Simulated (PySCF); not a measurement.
## From computed data to an observable: oscillator strength and radiative lifetime

(Z)-pent-2-enenitrile (C5H7N), SMILES CC/C=C\C#N.

Coordinates come from a B3LYP-D3(BJ)/def2-SVP optimisation. One conformer was computed; it need not be the lowest.

TDA-M06-2X/def2-SVPD in PySCF 2.14.0 puts the first singlet state with f over 0.02 at 6.60 eV (vertical), with the transition dipole (-1.703, 0.096, -0.382) in atomic units.

Q: Find the oscillator strength, the wavelength and the radiative lifetime that this transition would have in vacuum if emission retraced absorption.

A: 
|μ|² = 3.0553 au, so |μ| = 4.44 D. ΔE = 6.60/27.211 = 0.2425 hartree. f = (2/3) ΔE |μ|² = 0.494 (the program prints 0.494).
λ = 1239.84/6.60 = 188 nm; ν = 53233 cm⁻¹.
Einstein's coefficient A = 0.6670 ν² f s⁻¹ (ν in cm⁻¹) = 9.3e8 s⁻¹, so τ = 1/A = 1.1 ns. This state is S2; the lower singlet has f = 0.000. The figure is the radiative limit of this one transition; relaxation, internal conversion, crossing to triplets and a medium change what is measured.
